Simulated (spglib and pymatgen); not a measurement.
```cif
data_C4Fe8Si4Tm4
_chemical_formula_sum 'Tm4 Fe8 Si4 C4'
_space_group_name_H-M_alt 'Cmcm'
_space_group_IT_number 63
_space_group_name_Hall '-C 2c 2'
_cell_length_a 3.68925
_cell_length_b 10.42532
_cell_length_c 6.72954
_cell_angle_alpha 90.000
_cell_angle_beta 90.000
_cell_angle_gamma 90.000
loop_
_space_group_symop_operation_xyz
  'x, y, z'
  '-x, -y, -z'
  '-x, -y, z+1/2'
  'x, y, -z+1/2'
  'x, -y, -z'
  '-x, y, z'
  '-x, y, -z+1/2'
  'x, -y, z+1/2'
  'x+1/2, y+1/2, z'
  '-x+1/2, -y+1/2, -z'
  '-x+1/2, -y+1/2, z+1/2'
  'x+1/2, y+1/2, -z+1/2'
  'x+1/2, -y+1/2, -z'
  '-x+1/2, y+1/2, z'
  '-x+1/2, y+1/2, -z+1/2'
  'x+1/2, -y+1/2, z+1/2'
loop_
_atom_site_label
_atom_site_type_symbol
_atom_site_symmetry_multiplicity
_atom_site_Wyckoff_symbol
_atom_site_fract_x
_atom_site_fract_y
_atom_site_fract_z
_atom_site_occupancy
Tm1 Tm 4 c 0.00000 0.54740 0.25000 1
Fe1 Fe 8 f 0.00000 0.16539 0.56187 1
Si1 Si 4 c 0.00000 0.26768 0.25000 1
C1 C 4 a 0.00000 0.00000 0.00000 1
```

**Question.** How many optical modes are there at Γ, of which symmetry, and which show in IR and Raman spectra?

**Answer.** Point group mmm, 10 atoms in the primitive cell, 30 modes. Γ = 4Ag + 3B1g + B2g + 4B3g + 2Au + 6B1u + 6B2u + 4B3u. Acoustic: B1u + B2u + B3u. IR active: 5B1u + 5B2u + 3B3u. Raman active: 4Ag + 3B1g + B2g + 4B3g. Silent: 2Au. (Labels as in phonopy's character tables, standard setting.)

Structure: Materials Project mp-1205538, relaxed with DFT. Analysis: spglib and pymatgen, 0.01 Å.
